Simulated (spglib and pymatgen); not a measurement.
```cif
data_O8Si4
_chemical_formula_sum 'Si4 O8'
_space_group_name_H-M_alt 'P21'
_space_group_IT_number 4
_space_group_name_Hall 'P 2yb'
_cell_length_a 4.93078
_cell_length_b 8.17971
_cell_length_c 5.00506
_cell_angle_alpha 90.000
_cell_angle_beta 118.368
_cell_angle_gamma 90.000
loop_
_space_group_symop_operation_xyz
  'x, y, z'
  '-x, y+1/2, -z'
loop_
_atom_site_label
_atom_site_type_symbol
_atom_site_symmetry_multiplicity
_atom_site_Wyckoff_symbol
_atom_site_fract_x
_atom_site_fract_y
_atom_site_fract_z
_atom_site_occupancy
Si1 Si 2 a 0.41854 0.43778 0.65051 1
Si2 Si 2 a 0.25425 0.06366 0.69378 1
O1 O 2 a 0.54882 0.44627 0.40978 1
O2 O 2 a 0.34922 0.25069 0.69056 1
O3 O 2 a 0.10911 0.54542 0.53410 1
O4 O 2 a 0.32250 0.01129 0.03056 1
```

Q: Decompose the zone-centre vibrations into irreducible representations and say which are IR or Raman active.

A: Point group 2, 12 atoms in the primitive cell, 36 modes. Γ = 18A + 18B. Acoustic: A + 2B. IR active: 17A + 16B. Raman active: 17A + 16B. Silent: none. (Labels as in phonopy's character tables, standard setting.)

Structure: Materials Project mp-972808, relaxed with DFT. Worked out with spglib and pymatgen to 0.01 Å.
